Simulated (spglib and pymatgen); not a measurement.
Te6IrCl3 structure problem

The cell below is in an arbitrary setting: basis, origin, orientation and order of atoms are not standard.

```
CELL_PARAMETERS angstrom
      7.33240    -4.23336    -3.26905
      0.00000     8.46673     6.53809
      7.33240    -4.23336     6.53809
ATOMIC_POSITIONS crystal
  Cl 0.31270 0.25377 0.42898
  Cl 0.84113 0.04642 0.90055
  Cl 0.28427 0.98956 0.92898
  Cl 0.81270 0.78220 0.40055
  Cl 0.78427 0.25377 0.16476
  Cl 0.34113 0.78220 0.66476
  Ir 0.81270 0.51799 0.66476
  Ir 0.31270 0.51799 0.16476
  Te 0.50468 0.76965 0.24140
  Te 0.12404 0.50103 0.60508
  Te 0.65796 0.53495 0.08812
  Te 0.62404 0.76965 0.83646
  Te 0.96744 0.24937 0.49306
  Te 0.50136 0.26633 0.99306
  Te 0.00468 0.78661 0.72444
  Te 0.12072 0.24937 0.10508
  Te 0.46744 0.50103 0.74140
  Te 0.00136 0.53495 0.22444
  Te 0.15796 0.78661 0.33646
  Te 0.62072 0.26633 0.58812
```

**Question.** Reduce this cell to its standard setting and name the space group.

**Answer.** Trigonal, point group -3m, Pearson symbol hR20; the primitive cell holds 20 atoms. Sites, in one of the equivalent choices of origin:

Space group R-3c, hexagonal axes (No. 167); a = 14.6648 Å, b = 14.6648 Å, c = 9.8071 Å, α = 90.00°, β = 90.00°, γ = 120.00°

| atom | site | symmetry | x | y | z |
|---|---|---|---|---|---|
| Te | 36f | 1 | 0.0782 | 0.1734 | 0.0951 |
| Ir | 6a | 32 | 0.0000 | 0.0000 | 0.2500 |
| Cl | 18e | .2 | 0.2642 | 0.2642 | 0.2500 |

Structure: Materials Project mp-1105647, relaxed with DFT. (spglib and pymatgen; tolerance 0.01 Å.)
